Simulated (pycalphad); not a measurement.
## Effect of Sn content in Al-Sn

Source of the numbers: pycalphad with the COST 507 light-alloy database (1999); pressure 1 atm. The database dates from 1999; later assessments differ in places, in temperatures and in the compounds included. Phase fractions are per mole of atoms.

```tsv
alloy	liquidus (°C)	first solid	solidus (°C)	phases at 477 °C
Al-9.07Sn (at.%)	?	FCC_A1	229	?
Al-18.15Sn (at.%)	599	FCC_A1	229	FCC_A1 0.77, LIQUID 0.23
Al-36.3Sn (at.%)	586	FCC_A1	229	FCC_A1 0.53, LIQUID 0.47
```

Problem. What belongs in the gaps?

Solution. 
- Al-9.07Sn (at.%), liquidus (°C): 618
- Al-9.07Sn (at.%), phases at 477 °C: FCC_A1 0.88, LIQUID 0.12

FCC_A1 is fcc.
